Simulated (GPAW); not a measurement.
# How 11 slabs and layers screen a field along the normal

A field along the normal induces a dipole p = αE. Dividing α by ε0 and the area gives a length. How does it compare with the thickness of the slab?

How it was computed: GPAW 26.7.0, plane waves, PAW setups, PBE, a dipole layer in the vacuum; atoms fixed at places relaxed without an applied field with GPAW; α from a line through fields up to ±0.2 V/Å.

What came out:

```tsv
slab	outer nuclei apart (Å)	α/(ε0 A) (Å)	difference (Å)	gap on the mesh
1T-ZnCl2 monolayer	2.74	3.96	+1.23	yes
1T-MnSTe monolayer	2.89	5.27	+2.38	no
1T-ZnBrI monolayer	3.10	4.95	+1.85	yes
1T-ZrSe2 monolayer	3.16	5.23	+2.06	yes
Hf2CO2 MXene monolayer	4.65	5.54	+0.89	yes
W2NCl2 MXene monolayer	6.63	8.54	+1.91	no
Sc2C(OH)2 MXene monolayer	6.96	8.89	+1.92	no
NbGe2N4 monolayer	7.51	8.47	+0.96	no
Li/Au(100)	8.09	11.92	+3.82	no
Si/Ta(100)	8.54	12.33	+3.79	no
Ir(111)	13.36	16.67	+3.31	no
```

What this shows: The polarisable thickness runs from 3.96 to 16.67 Å. In the 7 slabs without a gap it exceeds the distance between the outer nuclei by 0.96 to 3.82 Å; for a full screen half of that is the mean height of the two image planes over the outer atoms. In the 4 gapped layers the excess is +0.89 to +2.06 Å. A dielectric of thickness t gives t(1 − 1/ε). By hand for Ir(111): a field of 0.1 V/Å induces ε0 × 0.1 V/Å × 16.67 Å = 9.21×10⁻³ e Å per Å² of area, and a potential step of 1.67 V.

Caveats: This is the electronic response alone; ions that move would add to it in polar layers. A slab counts as gapped where its nearest levels on the mesh lie over 0.4 eV apart, which misjudges narrow gaps and semimetals. Only 2 of the runs were spin-polarised; the others may miss a magnetic state. Spin-polarised runs started from parallel moments; another order may lie lower. Layers with unlike faces were relaxed with their cell in a fully periodic cell without the dipole layer, so their atoms felt a small spurious field. A layer with an odd electron count is metallic without spin polarisation whatever its true state.

Wall times in the study that this comes from, which may hold more runs than are used here (GPAW), on shared hosts:

| run | level | formula | atoms | k-mesh | cutoff | hardware | runs | wall time |
| --- | --- | --- | --- | --- | --- | --- | --- | --- |
| relaxation | PBE | ZnCl2 | 3 | 12×12 | 600 eV | 1 thread of Arm Neoverse N1 | 1 | 14 min |
| whole script | PBE | ZnCl2 | 3 | 12×12 | 400 eV | 1 thread of Arm Neoverse N1 | 8 | 51 s to 3.2 min each |
| relaxation | PBE, spin-polarised | MnTeS; NbGe2N4 | 3 to 7 | 9×9 to 12×12 | 600 eV | 1 thread of Arm Neoverse V2 | 2 | 14 to 27 min each |
| whole script | PBE, spin-polarised | MnTeS; NbGe2N4 | 3 to 7 | 9×9 to 12×12 | 400 eV to 500 eV | 1 thread of Arm Neoverse V2 | 16 | 67 s to 9.3 min each |
| relaxation | PBE | ZnIBr; Ta5Si | 3 to 6 | 9×9 to 10×10 | 400 eV to 600 eV | 1 thread of Arm Neoverse V1 | 2 | 9.8 to 73 min each |
| whole script | PBE | ZnIBr; Ta5Si | 3 to 6 | 9×9 to 10×10 | 400 eV | 1 thread of Arm Neoverse V1 | 16 | 23 s to 8.9 min each |
| relaxation | PBE | ZrSe2 | 3 | 9×9 | 600 eV | 1 thread of Arm Neoverse V2 | 1 | 4.4 min |
| whole script | PBE | ZrSe2 | 3 | 9×9 | 400 eV | 1 thread of Arm Neoverse V2 | 8 | 19 to 63 s each |
| relaxation | PBE | Hf2CO2 | 5 | 12×12 | 600 eV | 1 thread of AMD EPYC 9R45 (Zen 5) | 1 | 3.2 min |
| whole script | PBE | Hf2CO2 | 5 | 12×12 | 500 eV | 1 thread of AMD EPYC 9R45 (Zen 5) | 8 | 24 to 86 s each |
| relaxation | PBE | W2NCl2 | 5 | 12×12 | 600 eV | 1 thread of Intel Xeon Platinum 8581C at 2.10GHz (Emerald Rapids) | 1 | 10 min |
| whole script | PBE | W2NCl2 | 5 | 12×12 | 500 eV | 1 thread of Intel Xeon Platinum 8581C at 2.10GHz (Emerald Rapids) | 8 | 44 s to 2.6 min each |
| relaxation | PBE | Sc2H2CO2; LiAu4 | 5 to 7 | 11×11 to 12×12 | 400 eV to 600 eV | 1 thread of Intel Xeon Platinum 8488C (Sapphire Rapids) | 2 | 7.1 to 15 min each |
| whole script | PBE | Sc2H2CO2; LiAu4 | 5 to 7 | 11×11 to 12×12 | 400 eV to 500 eV | 1 thread of Intel Xeon Platinum 8488C (Sapphire Rapids) | 16 | 51 s to 4.9 min each |
| relaxation | PBE | Ir | 7 | 13×13 | 400 eV | 1 thread of Intel Xeon 6975P-C (Granite Rapids) | 1 | 20 min |
| whole script | PBE | Ir | 7 | 13×13 | 400 eV | 1 thread of Intel Xeon 6975P-C (Granite Rapids) | 8 | 3.2 to 19 min each |

[Logs are printed without paths, hosts, clocks, repeated set-up lines and the standing remarks that a program may print on its own settings, such as how far it seeks lower states.]
